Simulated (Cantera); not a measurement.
Cantera run:

```python
import numpy as np
import cantera as ct

gas_names = """
    O3 K O2 F
""".split()
cond_names = """
    K2O(s) KF(s) KF(L)
""".split()


# ... load() reads the species with a 1 bar reference pressure and builds the phases ...
species = {s.name: s for s in load("nasa_gas.yaml", gas_names) + load("nasa_condensed.yaml", cond_names)}
# Each term lists the table entries of one substance; the one whose range holds T is used.
reactions = {
    '3 K2O = O3(g) + 6 K(g)':
        [(-3, ['K2O(s)']), (1, ['O3']), (6, ['K'])],
    '4 KF + O2(g) = 2 K2O + 4 F(g)':
        [(-4, ['KF(s)', 'KF(L)']), (-1, ['O2']), (2, ['K2O(s)']), (4, ['F'])],
}


def pick(names, T):
    return next(species[n] for n in names if species[n].thermo.min_temp <= T <= species[n].thermo.max_temp)


results = []
for label, terms in reactions.items():
    print(label)
    print("     T/K   dH/kJ  dS/(J/K)   dG/kJ   log10 K")
    for T in [500, 525, 550, 575, 600, 625, 650, 675, 700, 725]:
        used = [(nu, pick(names, T)) for nu, names in terms]
        dH = sum(nu * s.thermo.h(T) for nu, s in used) / 1e6
        dS = sum(nu * s.thermo.s(T) for nu, s in used) / 1e3
        dG = dH - T * dS / 1e3
        logK = -dG * 1e6 / (ct.gas_constant * T * np.log(10))
        results.append((label, T, dH, dS, dG, logK, [s.name for _, s in used]))
        print(f"{T:8g} {dH:8.1f} {dS:8.1f} {dG:8.1f} {logK:8.2f}")
```

It prints:

```
3 K2O = O3(g) + 6 K(g)
     T/K   dH/kJ  dS/(J/K)   dG/kJ   log10 K
     500   1744.6    866.0   1311.5  -137.01
     525   1741.7    860.5   1290.0  -128.34
     550   1738.9    855.2   1268.5  -120.47
     575   1736.0    850.1   1247.2  -113.30
     600   1733.1    845.1   1226.0  -106.73
     625   1730.1    840.3   1204.9  -100.70
     650   1727.1    835.5   1184.0   -95.14
     675   1724.0    830.9   1163.2   -90.01
     700   1720.9    826.4   1142.4   -85.25
     725   1717.7    821.9   1121.8   -80.82
4 KF + O2(g) = 2 K2O + 4 F(g)
     T/K   dH/kJ  dS/(J/K)   dG/kJ   log10 K
     500   1873.1    370.8   1687.7  -176.31
     525   1874.0    372.6   1678.4  -166.99
     550   1874.8    374.2   1669.0  -158.51
     575   1875.7    375.7   1659.7  -150.77
     600   1876.5    377.1   1650.3  -143.67
     625   1877.4    378.5   1640.8  -137.13
     650   1878.2    379.7   1631.3  -131.09
     675   1879.0    380.9   1621.8  -125.50
     700   1879.8    382.1   1612.3  -120.31
     725   1880.6    383.2   1602.7  -115.47
```

Source: NASA polynomial tables (part measured, part estimated), evaluated in Cantera. Condensed species are held in their standard states even where they would react or evaporate.
